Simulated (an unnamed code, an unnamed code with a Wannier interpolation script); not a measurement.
# TeMoO (2H monolayer (Janus)): quasiparticle bands by Wannier interpolation, part 2 of 2

Aim: the G0W0 bands of TeMoO (2H monolayer (Janus)) along the symmetry lines, with the gap off the mesh.

unnamed code; PBEsol, Wannier functions and G0W0, plane waves, PAW. Known limits of the many-body steps: not at the basis limit; no spin-orbit coupling.

So far. Step 3 (Wannier functions (Mo:4d O:2p Te:5p) on 24×24×1): Near the gap the model misses directly solved bands by 0.5 meV r.m.s. and by 3 meV at most in the window tested. This tests the starting bands, not the corrections carried with them. Step 4 (G0W0 at every point of the mesh: 12×12×1 mesh, 407 …): The gap on the mesh goes from 0.25 eV to 0.82 eV, a correction of +0.57 eV.

## Step 5: Interpolating the corrections

A script adds the corrections, carried to the Wannier functions and back, to the PBEsol levels, along the path and on a 26×26×1 mesh.

* G0W0 gap over the zone: 0.8175 eV
* valence top at: Γ
* conduction bottom at: K
* starting gap over the zone: 0.2491 eV
* least direct G0W0 gap: 1.804 eV
* G0W0 gap on the mesh: 0.8174 eV
* valence width, start: 7.760 eV
* valence width, G0W0: 8.200 eV
* gap by a rigid shift: 0.8175 eV

Levels solved directly plus the interpolated quasiparticle correction. Limits: finite bands, cutoff and mesh; gap short on this mesh; no spin-orbit coupling. Quasiparticle bands along the path, in eV, zero at the valence-band top of each set:

```
  point  band 15  band 16  band 17  band 18  band 19  band 20
      Γ    -4.85    -1.33    -1.33     0.00     2.50     2.50
halfway    -4.12    -3.78    -1.73    -0.98     1.29     2.38
      M    -4.94    -3.51    -1.71    -1.17     0.90     2.08
halfway    -4.81    -3.79    -3.26    -1.04     0.86     1.98
      K    -5.06    -4.65    -3.09    -1.49     0.82     1.82
halfway    -3.99    -3.77    -2.79    -0.93     1.20     1.99
      Γ    -4.85    -1.33    -1.33     0.00     2.50     2.50
```

The same for PBEsol:

```
point  band 15  band 16  band 17  band 18  band 19  band 20
    Γ    -4.49    -1.40    -1.40     0.00     1.86     1.86
    M    -4.78    -3.16    -1.52    -1.15     0.37     1.44
    K    -4.87    -4.44    -2.86    -1.50     0.25     1.25
    Γ    -4.49    -1.40    -1.40     0.00     1.86     1.86
```

The first set of quasiparticle bands as a text plot (rows in eV, shown from -8.0 to 2.6 only):

```
    2.4 |+++++++++++++                                +++++++++++
    2.0 |     ++      ++++++++++++++++++++++++++++++++   ++
    1.5 |       ++                                    +++
    1.1 |         ++++++++++++++++++       +++++++++++
    0.6 |                           +++++++
    0.2 |***                                                 ****
   -0.3 |   ****                                         ****
   -0.7 |       **                                    ***
   -1.1 |*        ********************       *********          *
   -1.6 | ********************        *******            *******
   -2.0 |     **              **                      ***  **
   -2.5 |                                                **
   -2.9 |       **              **    *******       **
   -3.4 |                 ************       *******  ***
   -3.8 |         ********         *              ****
   -4.2 |     ******                *          *****  *****
   -4.7 |*****      **          ******************         ******
   -5.1 |       ******************    *********     *******
   -5.6 |*******                  ***********  *****       ******
   -6.0 |       ********           *           ************
   -6.5 |       ******  *********** ****************  *****
   -6.9 |*******      **                *******            ******
   -7.3 |               **           ***
   -7.8 |                 **      ***
         Γ                   M           K                      Γ
```

The density of states has structure finer than the step of the table below, so its rows give means over 0.25 eV, whole bins alone (the curve runs from -9 to 3.1 eV). Peaks (eV: height): G0W0 -6.300: 3.75, -5.300: 4.92, -4.900: 3.65, -1.100: 3.62, 1.000: 3.88, 2.000: 3.61, 2.900: 4.90; PBEsol -6.100: 4.05, -5.200: 5.65, -4.700: 3.45, -1.100: 3.76, 0.400: 4.14, 1.400: 3.61, 2.300: 4.97.

Wannier model on a dense mesh, Gaussian width 0.15 eV. Limits: finite bands, cutoff and mesh; gap short on this mesh; no spin-orbit coupling. Density of states against energy, zero at the valence-band top of each set; means over each step; values in states/eV/cell:

```
energy (eV)     G0W0  PBEsol
      -8.75   6.2e-6       0
      -8.50  0.00834       0
      -8.25    0.183  5.6e-5
      -8.00    0.481  0.0244
      -7.75    0.567   0.289
      -7.50    0.643   0.564
      -7.25    0.839   0.667
      -7.00     1.14   0.886
      -6.75     1.53    1.27
      -6.50     2.64    1.98
      -6.25     3.38    3.44
      -6.00     2.66    3.18
      -5.75     2.12    2.70
      -5.50     3.32    2.48
      -5.25     4.12    4.70
      -5.00     3.04    2.37
      -4.75     2.86    2.85
      -4.50     1.61    2.12
      -4.25     1.38    1.47
      -4.00     1.26    1.38
      -3.75     1.95    1.14
      -3.50     2.69    1.48
      -3.25     2.20    2.97
      -3.00     1.26    2.65
      -2.75    0.708    1.35
      -2.50    0.717   0.807
      -2.25    0.929   0.960
      -2.00     1.21    1.21
      -1.75     1.52    1.83
      -1.50     1.46    1.63
      -1.25     2.81    2.60
      -1.00     2.68    2.88
      -0.75    0.872   0.924
      -0.50    0.483   0.477
      -0.25    0.446   0.427
       0.00    0.273   0.374
       0.25   0.0239    2.13
       0.50   0.0519    3.13
       0.75     1.56   0.992
       1.00     3.35   0.899
       1.25     1.30    2.88
       1.50    0.604    2.73
       1.75     2.03    1.74
       2.00     3.27    2.18
       2.25     1.86    4.09
       2.50     1.84    3.14
       2.75     3.30    3.08
```

Corrections by starting level (eV, on the run's own energy scale, so only their differences matter):

```
start  correction
-7.76       −0.32
-6.29       −0.04
-5.97       −0.11
-5.33       +0.08
-5.12       +0.05
-4.43       −0.09
-3.39       −0.21
-2.86       −0.11
-1.50       +0.12
-1.05       +0.12
 0.00       +0.12
 0.31       +0.68
 0.38       +0.64
 1.38       +0.72
 1.86       +0.76
 2.32       +0.67
 2.70       +0.67
 3.30       +0.70
```

## Step 6: PBEsol+SOC bands, for comparison

Spin-orbit coupling can split or shift the edges; a non-collinear run measures by how much.

This step: DFT, PBEsol with spin-orbit coupling, plane waves, PAW.

input.yaml reads:

```yaml
crystal:
  lattice:
    - [3.1503785292, 0.0, 0.0]
    - [-1.5751892646, 2.7283078378, 0.0]
    - [0.0, 0.0, 29.2]
  atoms:
    - { symbol: Mo, position: [0.3333333333, 0.6666666667, 0.5158333136] }
    - { symbol: O, position: [0.6666666667, 0.3333333333, 0.5513428105] }
    - { symbol: Te, position: [0.6666666667, 0.3333333333, 0.4486571895] }
  periodic: [true, true, false]
kpoints:
  mp_grid: { grid: [12, 12, 1] }
  band_path:
    path:
      - [0, 0, 0]
      - [0.5, 0, 0]
      - [0.3333333333333, 0.3333333333333, 0]
      - [0, 0, 0]
    npoints: 10
hamiltonian:
  xc: pbesol
scf:
  occupations: { method: fermi_dirac, width: 0.02 }
  n_extra_bands: 10
magnetization:
  noncollinear: true
  spin_orbit: true
output:
  eigenvalues: true
```

Run with:

```console
> dft run input.yaml --threads 8 --pin off --max-ram 18432MiB --backend cpu --events-out ev --progress --plain --runs-dir out
```

Numbers of over 12 decimals in the logs are rounded to 6 here.

Output:

```text
[...]
non-collinear run that drives no moment, with spin-orbit: no starting moment large enough to seed its density (crystal.atoms[].spin), no starting occupations that ask for one, no magnetisation constraint and no magnetic field, so the semilocal B_xc is pinned to zero
Crystal: 3 atoms, lattice volume = 250.980 Å³
Basis set: ecut = 420 eV, 4837 PW (Γ)
Bands: 46, of which v1, the nominal top of the filled ones, is band 36 counted from 1 (35 counted from 0)
Symmetry: 6 space group operations + 6 with time reversal
[...]
k-points: 19 of 144 (time reversal used)
Projection manifold: j_resolved (fully-relativistic pseudo-atomic orbitals)
[...]
SCF iter   1: F=—  HF=-12366.317191 eV  |F-HF|=—  |Δ(HF+E_count)|=         —  Δρ=5.98e-2  dr2=1.25e1  dr2_m=0.00e0 (ungated)  ethr=3.10e-3  |M|=0.00e0 ∫|m|=0.00e0 μB  |m|>n=0.0e0 m-floor=0.0e0 τ_xc=0.0e0  β_m=0.30  ⟨swp⟩=18.5  Hψ=7412  notcnv=0  defer=1
[...]
spin=Noncollinear: Resta preconditioning applied to the charge; magnetization (m_x, m_y, m_z) channels mix plain (no charge-response kernel on spin).
SCF iter   2: F=—  HF=-12363.629224 eV  |F-HF|=—  |Δ(HF+E_count)|=    2.69e0  Δρ=2.04e-2  dr2=1.02e0  dr2_m=0.00e0 (ungated)  ethr=3.10e-3  |M|=0.00e0 ∫|m|=0.00e0 μB  |m|>n=0.0e0 m-floor=0.0e0 τ_xc=0.0e0  β_m=0.30  ⟨swp⟩=4.8  Hψ=2473  notcnv=0  defer=44
[...]
SCF iter  11: F=-12363.390963 eV  HF=-12363.390963 eV  |F-HF|=1.54e-9  |Δ(HF+E_count)|=   4.50e-8  Δρ=1.38e-6  dr2=4.61e-9  dr2_m=0.00e0 (ungated)  ethr=2.78e-10  |M|=0.00e0 ∫|m|=0.00e0 μB  |m|>n=0.0e0 m-floor=0.0e0 τ_xc=0.0e0  ⟨swp⟩=22.2  Hψ=4655  notcnv=0
SCF 1 converged in 11 iterations: F = -12363.390963 eV  dr2 = 4.61e-9
[...]
SCF converged after 11 iterations
Magnetization: |M| = 0.0000 μB,  M = (+0.0000, +0.0000, +0.0000) μB
Absolute magnetization: 0.0000 μB (∫|m|)
  site 0: m = (+0.0000, +0.0000, +0.0000) μB, |m| = 0.0000 μB  (R = 0.86 Å)
  site 1: m = (+0.0000, +0.0000, +0.0000) μB, |m| = 0.0000 μB  (R = 0.86 Å)
  site 2: m = (+0.0000, +0.0000, +0.0000) μB, |m| = 0.0000 μB  (R = 1.10 Å)
Free energy (F): -12363.390963 eV
[...]
Internal energy: -12363.390944 eV  (E = F + TS)
E sigma→0 (E₀):  -12363.390954 eV
Entropy (-TS):   -0.000020 eV (-0.007 meV/atom)
Fermi energy:    -4.556422 eV
[...]
--- Band table (eV; the first three rows and the last of 19) ---
  k-point 0: bands = [... 32 lower, -6.0184, -6.0184, -4.6642, -4.6642, -2.8048 (-2.8048°), -2.8048 (-2.8048°), -2.8041 (-2.8040°), -2.8041 (-2.8040°), ... 6 higher]
  k-point 1: bands = [... 32 lower, -6.1391, -6.1195, -4.7609, -4.7593, -2.8994 (-2.8994°), -2.8350 (-2.8350°), -2.7373 (-2.7373°), -2.7059 (-2.7058°), ... 6 higher]
  k-point 2: bands = [... 32 lower, -6.3064, -6.2715, -5.1357, -5.1062, -3.2444, -3.2261, -2.6811 (-2.6811°), -2.6438 (-2.6437°), ... 6 higher]
  k-point 18: bands = [... 32 lower, -7.5411, -7.5238, -6.2363, -6.0779, -4.4379, -4.3936, -3.4229, -3.4125, ... 6 higher]
  ° read free of the cell's end (the report's vacuum.weakly_bound_levels)
```

It took 31 s on 8 threads of Arm Neoverse N1, shared host; peak memory 1.9 GiB; 4 min of CPU time.

This step gave:

| Quantity | Value |
| --- | --- |
| filled bands | 36 |
| gap | 0.2263 eV |
| valence top at | Γ |
| conduction bottom at | K |
| least direct gap | 1.197 eV |

The gap stands −0.02 eV against PBEsol.

## Step 7: Results

```json
{
 "PBEsol gap": "0.25 eV",
 "G0W0 gap over the zone": "0.82 eV, indirect",
 "least direct G0W0 gap, in the model": "1.80 eV",
 "with the spin-orbit change": "0.79 eV",
 "GW settings": "12×12×1 mesh, 407 empty bands, screening to 80 eV",
 "known limits": "not at the basis limit; no spin-orbit coupling"
}
```

In words: The Wannier model follows the PBEsol bands to under 1 meV r.m.s. near the gap. The G0W0 gap over the zone is 0.82 eV, indirect, from Γ to K; on the mesh alone it is 0.82 eV, nearly the same. The valence width in the model goes from 7.76 eV to 8.20 eV. PBEsol+SOC gives a gap of 0.23 eV on the same path, a spin-orbit change of −0.02 eV that would bring the G0W0 gap to 0.79 eV. Bands and cutoff are finite, so the gap is not at the basis limit. The miss can reach some tenths of an eV and take either sign; the mesh is an error of its own. Above the frozen window of the model the interpolated levels need not meet the computed ones, even at points of the mesh.

[Paths, hosts, dates, memory and timing lines, banners, echoed tables and standing remarks are left out of the program output.]

[Logs are printed without paths, hosts, clocks, repeated set-up lines and the standing remarks that a program may print on its own settings, such as how far it seeks lower states.]

[Runs of the session that timed out or met a known fault of the program may be left out.]

[Hosts, paths, dates, database ids (printed as entryN), source tags and the programs' standing remarks are cut or masked in the printed files.]
